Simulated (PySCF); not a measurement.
Gas-phase reaction: SnCl2 + 3 Br2 ⇌ SnBr4 + 2 BrCl

Computed with PySCF and rigid-rotor harmonic-oscillator thermochemistry at 1 bar. † marks an energy on the PBE0/def2-TZVP geometry and frequencies. All species are closed-shell singlets. B3LYP is the form with VWN-RPA correlation. Sn: scalar-relativistic def2 core potential, no spin-orbit coupling. Br: all electrons, no relativistic terms.

r2SCAN/def2-TZVP† gives ΔH°(298 K) = -185 kJ.

Problem. What do PBE0/def2-QZVP†, B3LYP/def2-TZVP†, PBE0/def2-SVP† give?

Solution. PBE0/def2-QZVP†: -174 kJ; B3LYP/def2-TZVP†: -135 kJ; PBE0/def2-SVP†: -166 kJ. For scale, ΔH°(298 K) is -185 kJ at this level, -185 kJ at ωB97M-V/def2-TZVP†, and runs from -228 to -30 kJ over the 17 levels computed.
